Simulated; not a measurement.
Job for the program: R-wB97X-V/def2-TZVPP on C2H8BN (SMILES CBNC).

Input for the program:
```yaml
crystal:
  periodic: [false, false, false]
  atoms:
    - {symbol: C, position_ang: [1.94887991, 0.44665348, -0.11941248]}
    - {symbol: B, position_ang: [0.42300164, 0.50285351, 0.25661547]}
    - {symbol: N, position_ang: [-0.48350934, -0.44563993, -0.20637197]}
    - {symbol: C, position_ang: [-1.90887119, -0.50538599, 0.06605229]}
    - {symbol: H, position_ang: [2.25499115, 1.36837759, -0.62490099]}
    - {symbol: H, position_ang: [2.56602881, 0.38729202, 0.78300548]}
    - {symbol: H, position_ang: [2.21991391, -0.39363328, -0.76490937]}
    - {symbol: H, position_ang: [-0.00889484, 1.37250371, 0.95971509]}
    - {symbol: H, position_ang: [-0.15110344, -1.19137571, -0.80103170]}
    - {symbol: H, position_ang: [-2.18215654, -1.43486739, 0.57343135]}
    - {symbol: H, position_ang: [-2.49682997, -0.43528516, -0.85343854]}
    - {symbol: H, position_ang: [-2.18145009, 0.32850717, 0.71034052]}
basis:
  gaussian:
    orbitals: def2-TZVPP
hamiltonian:
  xc: {name: wB97X-V}
scf: {lower_state_search: off}
```

**Question.** Predict the final total energy.

**Answer.** -160.6860 hartree.

**Question.** How many basis functions does it have, and what does it roughly cost on one machine?

**Answer.** 236 functions; very roughly 6 core-seconds.
